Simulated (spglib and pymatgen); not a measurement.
**Rb₃TmF₆: one structure**

```
Rb3TmF6
1.0
    0.00000     4.72956     4.72956
    4.72956     0.00000     4.72956
    4.72956     4.72956     0.00000
Rb Tm F
3 1 6
Direct
  0.25000   0.25000   0.25000
  0.75000   0.75000   0.75000
  0.50000   0.50000   0.50000
  0.00000   0.00000   0.00000
  0.77650   0.22350   0.22350
  0.22350   0.77650   0.77650
  0.22350   0.77650   0.22350
  0.77650   0.22350   0.77650
  0.22350   0.22350   0.77650
  0.77650   0.77650   0.22350
```

### Question
Compute the reciprocal basis b1, b2, b3 (a_i·b_j = 2π δ_ij).

### Answer
rows in 1/Å:
```
-0.6642   0.6642   0.6642
 0.6642  -0.6642   0.6642
 0.6642   0.6642  -0.6642
```

Zone volume 1.172 Å⁻³.

### Question
Reduce the Γ-centred 6×6×6 Monkhorst–Pack mesh by symmetry and time reversal: how many points are left?

### Answer
16 of 216.

### Question
Which high-symmetry points and path would a band plot use?

### Answer
This is not unique; one that fits is the path of Hinuma et al. (seekpath, lattice type cF2): Γ–X, X–U, K–Γ, Γ–L, L–W, W–X.

```
point      k1      k2      k3
-----  ------  ------  ------
Γ      0.0000  0.0000  0.0000
X      0.5000  0.0000  0.5000
U      0.6250  0.2500  0.6250
K      0.3750  0.3750  0.7500
L      0.5000  0.5000  0.5000
W      0.5000  0.2500  0.7500
```

The structure is the DFT-relaxed one (GGA, GGA+U or r2SCAN) of Materials Project entry mp-1205998. Analysis: spglib and pymatgen, 0.01 Å.
